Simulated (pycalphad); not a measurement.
Computed with pycalphad from the COST 507 light-alloy database (1999), at 1 atm. The database dates from 1999; later assessments differ in places, in temperatures and in the compounds included. Diffusion is slow at the low end, where real alloys seldom reach equilibrium.

## Cu-7.65Cr (at.%): equilibrium cooling sequence

```csv
T (K),phases above,phases below
1628.4,LIQUID,BCC_A2 + LIQUID
1347.9,BCC_A2 + LIQUID,BCC_A2 + FCC_A1
```

Changes were sought between steps of 75 K, so a narrower field can be missed.

FCC_A1 is fcc; BCC_A2 is bcc.
